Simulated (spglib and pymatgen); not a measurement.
Given:

```
Ti4Cr2Ge5
1.0
   -3.92831     8.25392     2.52354
    3.92831    -8.25392     2.52354
    3.92831     8.25392    -2.52354
Ti Cr Ge
8 4 10
Direct
  0.64320   0.39214   0.03534
  0.35680   0.60786   0.96466
  0.85680   0.89214   0.74894
  0.14320   0.10786   0.25106
  0.93571   0.25957   0.19528
  0.06429   0.74043   0.80472
  0.56429   0.75957   0.32386
  0.43571   0.24043   0.67614
  0.55731   0.25000   0.30731
  0.44269   0.75000   0.69269
  0.94269   0.25000   0.69269
  0.05731   0.75000   0.30731
  0.78569   0.20092   0.98661
  0.21431   0.79908   0.01339
  0.71431   0.70092   0.41523
  0.28569   0.29908   0.58477
  0.57154   0.09476   0.66630
  0.42846   0.90524   0.33370
  0.92846   0.59476   0.52322
  0.07154   0.40524   0.47678
  0.25000   0.25000   0.00000
  0.75000   0.75000   0.00000
```

What is the symmetry of this crystal? Give space group, standard cell and sites.

Orthorhombic, point group mmm, Pearson symbol oI44; the primitive cell holds 22 atoms. Sites, in one of the equivalent choices of origin:

Space group Ibam (No. 72); a = 7.8566 Å, b = 16.5078 Å, c = 5.0471 Å, α = 90.00°, β = 90.00°, γ = 90.00°

```json
[
 {"atom": "Ti", "site": "8j", "symmetry": "..m", "x": "0.1079", "y": "0.1432", "z": "0.0000"},
 {"atom": "Ti", "site": "8j", "symmetry": "..m", "x": "0.2404", "y": "0.4357", "z": "0.0000"},
 {"atom": "Cr", "site": "8g", "symmetry": ".2.", "x": "0.0000", "y": "0.3073", "z": "0.2500"},
 {"atom": "Ge", "site": "8j", "symmetry": "..m", "x": "0.2991", "y": "0.2857", "z": "0.0000"},
 {"atom": "Ge", "site": "8j", "symmetry": "..m", "x": "0.4052", "y": "0.0715", "z": "0.0000"},
 {"atom": "Ge", "site": "4a", "symmetry": "222", "x": "0.0000", "y": "0.0000", "z": "0.2500"}
]
```

Coordinates from mp-1192266 of the Materials Project (computed, not measured). Analysis: spglib and pymatgen, 0.01 Å.
